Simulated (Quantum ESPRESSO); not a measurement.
Quadrupole interaction in Cs2NaSbBr6

```
CELL_PARAMETERS angstrom
      0.00000     5.77670     5.77670
      5.77670     0.00000     5.77670
      5.77670     5.77670     0.00000
ATOMIC_POSITIONS crystal
  Cs 0.75000 0.75000 0.75000
  Cs 0.25000 0.25000 0.25000
  Na 0.50000 0.50000 0.50000
  Sb 0.00000 0.00000 0.00000
  Br 0.75579 0.24421 0.24421
  Br 0.24421 0.75579 0.75579
  Br 0.24421 0.75579 0.24421
  Br 0.75579 0.24421 0.75579
  Br 0.24421 0.24421 0.75579
  Br 0.75579 0.75579 0.24421
```
Geometry: a computed entry of the Materials Project; it was not checked against measured cells. It is Cs2NaSbBr6 in Fm-3m; whether this form has been observed was not checked. Stability against distortions was not tested.

Computed: field gradients by the PAW reconstruction of the field gradient on a scalar-relativistic PBE ground state (a modified build of Quantum ESPRESSO, JTH datasets), 30 Ha, k-mesh 4×4×4 through Γ.

```json
[
 {"site": "Cs (atoms 1, 2)", "site symmetry": "-43m", "Vzz (10²¹ V/m²)": "0", "η_Q": "–", "∣C_Q∣ (MHz)": "0 (¹³³Cs)"},
 {"site": "Na (atom 3)", "site symmetry": "m-3m", "Vzz (10²¹ V/m²)": "0", "η_Q": "–", "∣C_Q∣ (MHz)": "0 (²³Na)"},
 {"site": "Sb (atom 4)", "site symmetry": "m-3m", "Vzz (10²¹ V/m²)": "0", "η_Q": "–", "∣C_Q∣ (MHz)": "0 (¹²¹Sb)"},
 {"site": "Br (atoms 5, 6, 7, 8, 9, 10)", "site symmetry": "4mm", "Vzz (10²¹ V/m²)": "24.71", "η_Q": "0.00", "∣C_Q∣ (MHz)": "187 (⁷⁹Br)"}
]
```

Quadrupole moments taken as inputs (sizes, barn, from the tables of PySCF and pymatgen): ¹³³Cs 0.00343, ²³Na 0.104, ¹²¹Sb 0.543, ⁷⁹Br 0.313.

Principal values are ordered |Vxx| ≤ |Vyy| ≤ |Vzz|, η = (Vxx − Vyy)/Vzz, and C_Q = eQVzz/h is given by its size. Cores are frozen. Against all-electron runs on small test molecules, this scheme's |Vzz| missed by −5 % on Br. Static lattice: thermal averaging is not included.
